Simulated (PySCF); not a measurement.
Bond stretch in NaH, singlet.

- RKS-r2SCAN = restricted r2SCAN/cc-pVTZ run with PySCF 2.14.0
- RHF/cc-pVTZ (PySCF)
- RMP2 = MP2 on RHF/cc-pVTZ, 1 core orbital frozen run with PySCF
- UHF/cc-pVTZ (PySCF)
- UCCSD(T) = CCSD(T) on UHF/cc-pVTZ, 1 core orbital frozen run with PySCF

Energies are in eV, each relative to the lowest point of its own curve near equilibrium.

| R / Å | RKS-r2SCAN | RHF | RMP2 | UHF | UCCSD(T) |
|---|---|---|---|---|---|
| 1.41 | 1.032 | 1.139 | 0.964 | 1.139 | 0.953 |
| 1.52 | 0.540 | 0.608 | 0.502 | 0.608 | 0.499 |
| 1.62 | 0.260 | 0.302 | 0.242 | 0.302 | 0.243 |
| 1.69 | 0.136 | 0.163 | 0.127 | 0.163 | 0.129 |
| 1.76 | 0.056 | 0.072 | 0.053 | 0.072 | 0.056 |
| 1.82 | 0.018 | 0.026 | 0.017 | 0.026 | 0.019 |
| 1.89 | 0.000 | 0.001 | 0.000 | 0.001 | 0.000 |
| 1.94 | 0.003 | 0.000 | 0.002 | 0.000 | 0.000 |
| 2.01 | 0.023 | 0.017 | 0.021 | 0.017 | 0.016 |
| 2.06 | 0.048 | 0.041 | 0.045 | 0.041 | 0.037 |
| 2.22 | 0.170 | 0.163 | 0.167 | 0.163 | 0.148 |
| 2.36 | 0.310 | 0.309 | 0.315 | 0.304 | 0.284 |
| 2.56 | 0.537 | 0.554 | 0.561 | 0.478 | 0.509 |
| 2.86 | 0.889 | 0.947 | 0.952 | 0.657 | 0.856 |
| 3.12 | 1.178 | 1.283 | 1.279 | [?] | 1.129 |
| 3.44 | 1.495 | 1.671 | 1.647 | 0.818 | 1.406 |
| 3.76 | 1.765 | 2.023 | 1.968 | 0.855 | 1.606 |
| 4.18 | 2.050 | 2.429 | 2.317 | [?] | [?] |
| 4.66 | [?] | 2.821 | 2.618 | [?] | 1.854 |
| 5.16 | 2.477 | 3.160 | 2.826 | 0.894 | 1.884 |
| 5.69 | [?] | 3.455 | 2.937 | 0.896 | 1.892 |
| 6.64 | 2.753 | 3.848 | 2.896 | 0.897 | 1.894 |
| 7.61 | 2.826 | 4.116 | 2.639 | 0.897 | 1.895 |

Task: Some entries are withheld; supply them.

Result: 
- 3.12, UHF: 0.750
- 4.18, UHF: 0.878
- 4.18, UCCSD(T): 1.767
- 4.66, RKS-r2SCAN: 2.294
- 4.66, UHF: 0.890
- 5.69, RKS-r2SCAN: 2.611

At the longest distance RKS-r2SCAN leaves fractional charges on the fragments, a sign of delocalisation error or of the restricted form. The restricted form behind RKS-r2SCAN, RHF, RMP2 keeps the bonding electrons paired and can't separate into open-shell fragments. The T1 diagnostic of CCSD on the restricted reference of RMP2 exceeds 0.045 at 3.12 to 7.61 Å. The unrestricted determinant behind UHF, UCCSD(T) is spin-contaminated at 2.36 to 7.61 Å (<S²> up to 1.0, against 0.00 for a pure singlet).
